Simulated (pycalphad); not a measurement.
## Effect of Zn content in Al-Sn-Zn

All values are pycalphad results on the COST 507 light-alloy database (1999) (1 atm), not direct measurements. These are 1990s assessments: newer ones move some temperatures and phases. Amounts are mole fractions of atoms.

```csv
alloy,liquidus (K),first solid,solidus (K),phases at 460 K
Al-1.3Sn-0.9066Zn (wt.%),930,FCC_A1,500,"FCC_A1 1.00, BCT_A5 under 0.01"
Al-1.286Sn-2.714Zn (wt.%),927,FCC_A1,494,"FCC_A1 1.00, BCT_A5 under 0.01"
Al-1.279Sn-3.593Zn (wt.%),926,FCC_A1,492,"FCC_A1 1.00, BCT_A5 under 0.01"
Al-1.253Sn-7.037Zn (wt.%),920,FCC_A1,483,"FCC_A1 1.00, BCT_A5 under 0.01"
Al-1.203Sn-13.51Zn (wt.%),909,FCC_A1,471,"FCC_A1 0.99, HCP_ZN 0.01, BCT_A5 under 0.01"
```

FCC_A1 is fcc; HCP_ZN is hcp (Zn); BCT_A5 is bct (Sn).
